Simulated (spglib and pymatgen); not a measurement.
```cif
data_Cd2Cu4Tb4
_chemical_formula_sum 'Tb4 Cd2 Cu4'
_space_group_name_H-M_alt 'P4/mbm'
_space_group_IT_number 127
_space_group_name_Hall '-P 4 2ab'
_cell_length_a 7.46855
_cell_length_b 7.46855
_cell_length_c 3.74887
_cell_angle_alpha 90.000
_cell_angle_beta 90.000
_cell_angle_gamma 90.000
loop_
_atom_site_label
_atom_site_type_symbol
_atom_site_symmetry_multiplicity
_atom_site_Wyckoff_symbol
_atom_site_fract_x
_atom_site_fract_y
_atom_site_fract_z
_atom_site_occupancy
Tb1 Tb 4 h 0.17515 0.32485 0.50000 1
Cd1 Cd 2 a 0.00000 0.00000 0.00000 1
Cu1 Cu 4 g 0.38010 0.11990 0.00000 1
```

Task: Which lines does a powder of this crystal give with Cu Kα radiation (λ = 1.54184 Å)?

Result: Simulated powder pattern, Cu Kα, λ = 1.54184 Å (kinematic, ideal powder, no thermal factors, no anomalous dispersion; the 30 strongest lines at most, above 1 %, up to 2θ = 90°):

```tsv
2θ (°)	I/Imax (%)	hkl
23.83	2.6	(200)
26.69	18	(210)
29.21	9.3	(111)
33.88	54	(201)
33.95	14	(220)
36.01	100	(211)
38.10	42	(310)
43.70	6.0	(320)
48.57	16	(002)
50.38	15	(410)
51.94	5.3	(330)
54.98	3.7	(420)
56.28	5.0	(212)
56.42	17	(411)
57.87	16	(331)
60.58	5.2	(222)
63.35	18	(312)
67.38	3.0	(322)
68.82	12	(511)
72.58	9.7	(412)
72.70	8.0	(521)
73.85	3.7	(332)
74.01	4.2	(530)
76.38	2.7	(422)
76.53	4.0	(600)
78.99	3.1	(531)
81.17	4.3	(203)
82.40	8.8	(213)
86.39	6.5	(621)
87.61	3.2	(541)
```

Coordinates from mp-1208521 of the Materials Project (computed, not measured). Worked out with spglib and pymatgen to 0.01 Å.
